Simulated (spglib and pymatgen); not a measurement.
Ho5CoBi2 in Pnma

Space group Pnma (No. 62); a = 12.315 Å, b = 8.763 Å, c = 7.999 Å, α = β = γ = 90.00°

```csv
atom,site,symmetry,x,y,z
Ho,4c,.m.,0.1991,0.2500,0.8466
Ho,4c,.m.,0.3130,0.2500,0.3838
Ho,8d,1,0.0635,0.0371,0.1739
Ho,4c,.m.,0.0022,0.7500,0.4464
Co,4c,.m.,0.0079,0.7500,0.0645
Bi,8d,1,0.3269,0.0091,0.0692
```

**Question.** How many optical modes are there at Γ, of which symmetry, and which show in IR and Raman spectra?

**Answer.** Point group mmm, 32 atoms in the primitive cell, 96 modes. Γ = 14Ag + 10B1g + 14B2g + 10B3g + 10Au + 14B1u + 10B2u + 14B3u. Acoustic: B1u + B2u + B3u. IR active: 13B1u + 9B2u + 13B3u. Raman active: 14Ag + 10B1g + 14B2g + 10B3g. Silent: 10Au. (Labels as in phonopy's character tables, standard setting.)

Coordinates from mp-1212341 of the Materials Project (computed, not measured). Analysis: spglib and pymatgen, 0.01 Å.
